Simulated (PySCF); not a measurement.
Chain-length series, n-germane fluoro/fluoro (end groups after the name). All species are isolated molecules in the gas phase. One relaxed conformer stands for each flexible species; it need not be the lowest. Strings in code marks are SMILES.

The T1 excitation (TDA) from two functionals at the same geometries (PBE-D3(BJ)/def2-SVP), both in PySCF: PBE-D3(BJ)/def2-TZVP and PBE0-D3(BJ)/def2-TZVP. Excitations are Tamm–Dancoff values on a coarser integration grid. The basis has no diffuse functions, so Rydberg states are missing or too high.

```
species                                                                                PBE-D3(BJ)/def2-TZVP (eV)  PBE0-D3(BJ)/def2-TZVP (eV)
-------------------------------------------------------------------------------------  -------------------------  --------------------------
n = 1 (`[F][GeH2][F]`)                                                                                      6.95                        7.53
n = 3 (`[F][GeH2][GeH2][GeH2][F]` (F–Ge–Ge–Ge torsion 178°, Ge–Ge–Ge–F torsion 178°))                       4.61                        5.01
n = 5 (`[F][GeH2][GeH2][GeH2][GeH2][GeH2][F]`)                                                              4.18                        4.60
n = 6 (`[GeH2]([GeH2][F])[GeH2][GeH2][GeH2][GeH2][F]`)                                                      4.01                        4.45
n = 7 (`[F][GeH2][GeH2][GeH2][GeH2][GeH2][GeH2][GeH2][F]`)                                                  3.90                        4.35
n = 8 (`[GeH2]([GeH2][GeH2][GeH2][F])[GeH2][GeH2][GeH2][GeH2][F]`)                                          3.79                        4.26
```

Over these rows, drawn at random from the members with no instability flagged (it was tested for open shells, ions and some series alone), PBE minus PBE0-D3(BJ): mean -0.46 eV, from -0.58 eV to -0.40 eV.
